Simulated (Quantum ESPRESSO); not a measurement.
A self-consistent single point of AlB₂ (P6/mmm, 3 atoms in the cell) with Quantum ESPRESSO.

Level of theory: PBE, GBRV 1.5 ultrasoft (PBE) pseudopotentials (plane waves; Quantum ESPRESSO).

The change in words: lattice scaled by 0.98. Reference geometry:
```
CELL_PARAMETERS angstrom
      2.98931     0.00000     0.00000
     -1.49465     2.58881     0.00000
      0.00000     0.00000     3.26026
ATOMIC_POSITIONS crystal
  Al 0.00000 0.00000 0.00000
  B  0.66667 0.33333 0.50000
  B  0.33333 0.66667 0.50000
```

Reference input (self-consistent single point, DFT, PBE, plane waves, GBRV 1.5 ultrasoft (PBE) pseudopotentials): ecutwfc = 40 Ry; ecutrho = 200 Ry; occupations = smearing; smearing = fermi-dirac; degauss = 0.0036749 Ry; potentials = {Al: al_pbe_v1.uspp.F.UPF, B: b_pbe_v1.4.uspp.F.UPF}; K_POINTS = automatic 17 17 13 0 0 0; conv_thr = 1e-11 Ry; mixing_beta = 0.4. This run's input differs from it in these lines:

```diff
@@ -32,5 +32,5 @@
 CELL_PARAMETERS {angstrom}
-   2.9893060371     0.0000000000     0.0000000000
-  -1.4946530186     2.5888149678     0.0000000000
-   0.0000000000     0.0000000000     3.2602560000
+   2.9295201496     0.0000000000     0.0000000000
+  -1.4647600748     2.5370388704     0.0000000000
+   0.0000000000     0.0000000000     3.1950510000
```

Output (repeated stretches shortened):

```
     Self-consistent Calculation

     iteration #  1     ecut=    40.00 Ry     beta= 0.40

     total energy              =     -19.46218414 Ry
     estimated scf accuracy    <       0.32139583 Ry

     iteration #  2     ecut=    40.00 Ry     beta= 0.40

     total energy              =     -19.49000252 Ry
     estimated scf accuracy    <       0.01980102 Ry

     iteration #  3     ecut=    40.00 Ry     beta= 0.40

     total energy              =     -19.49456230 Ry
     estimated scf accuracy    <       0.00099101 Ry

   [... 5 blocks of this kind left out ...]

     iteration #  9     ecut=    40.00 Ry     beta= 0.40

     total energy              =     -19.49463664 Ry
     estimated scf accuracy    <          8.9E-11 Ry

     iteration # 10     ecut=    40.00 Ry     beta= 0.40
     End of self-consistent calculation

     Number of k-points >= 100: set verbosity='high' to print the bands.

     the Fermi energy is    12.8427 ev

!    total energy              =     -19.49463664 Ry
     estimated scf accuracy    <          5.2E-13 Ry
     smearing contrib. (-TS)   =      -0.00019510 Ry
     internal energy E=F+TS    =     -19.49444154 Ry

     convergence has been achieved in  10 iterations

     Forces acting on atoms (cartesian axes, Ry/au):

     atom    1 type  1   force =     0.00000000    0.00000000   -0.00000000
   [... zero for the other atoms too ...]

     Total force =     0.000000     Total SCF correction =     0.000000

          total   stress  (Ry/bohr**3)                   (kbar)     P=      180.47
   0.00140096   0.00000000   0.00000000          206.09        0.00        0.00
   0.00000000   0.00140096   0.00000000            0.00      206.09        0.00
   0.00000000  -0.00000000   0.00087842            0.00       -0.00      129.22

   JOB DONE.
```

The run converged in 10 iterations. Against the reference run the free energy goes up by 33.3 meV/atom and the pressure goes from 4.16 to 18.05 GPa. The full log also holds: “c_bands:  1 eigenvalues not converged”.

The starting cell comes from a database of computed structures (which also holds hypothetical and non-ambient phases and stackings), without a prior relaxation at this level. Its lattice was rescaled by a random factor within 2.5 % of one. For this run, on top of that: lattice scaled by 0.98. With a pressure of about 18 GPa the cell is away from its equilibrium volume at this level.
